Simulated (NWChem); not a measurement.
System: C₂H₄Cl₂Si; SMILES C=C(Cl)[SiH2]Cl

```xyz
9

C     -1.4815    -1.6656    -0.7013
C     -0.4996    -0.9738    -0.0912
Cl     1.1014    -1.6636     0.1148
Si    -0.7052     0.7575     0.6182
Cl     0.5469     2.0860    -0.3778
H     -2.4752    -1.2068    -0.8259
H     -1.3294    -2.6864    -1.0875
H     -2.1303     1.1818     0.4184
H     -0.3274     0.7633     2.0677
```
Atoms are numbered in this order, from 1.

Results from NWChem. Geometry: optimised at PBE-D3(BJ)/def2-SVP. Total energies compare along this basis series because the functional is fixed.

| level | basis functions | energy (Ha) | highest occupied level (eV) | orbital gap (eV) | dipole (D) |
|---|---|---|---|---|---|
| Hartree-Fock/cc-pVDZ | 102 | -1286.0348 | -10.36 | ? | ? |
| Hartree-Fock/aug-cc-pVDZ | 163 | -1286.0445 | -10.41 | 11.31 | 2.72 |
| Hartree-Fock/cc-pVTZ | 218 | -1286.1068 | -10.38 | 12.89 | 2.64 |

Problem. Fill in the missing entries.

Solution. 
- Hartree-Fock/cc-pVDZ, orbital gap (eV): 13.04
- Hartree-Fock/cc-pVDZ, dipole (D): 2.84
